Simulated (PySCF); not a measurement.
B3LYP has the VWN-RPA correlation part, as in Gaussian. 

Z-matrix (Å, degrees):
```
C
C 1 1.3312
H 2 1.0820 1 122.20
H 1 1.0841 2 122.34 3 0.00
H 2 1.0848 3 116.87 1 180.00
C 1 1.4702 4 116.61 2 180.00
O 6 1.2079 1 124.31 4 0.01
H 6 1.1108 7 121.00 1 -179.97
```
Charge 0, multiplicity 1.

### Question
What total energy, HOMO and LUMO does B3LYP-D3(BJ)/def2-TZVP in PySCF give?

### Answer

| Item | Result |
|---|---|
| total energy | -192.0034 Ha |
| HOMO | -7.35 eV |
| LUMO | -2.15 eV |
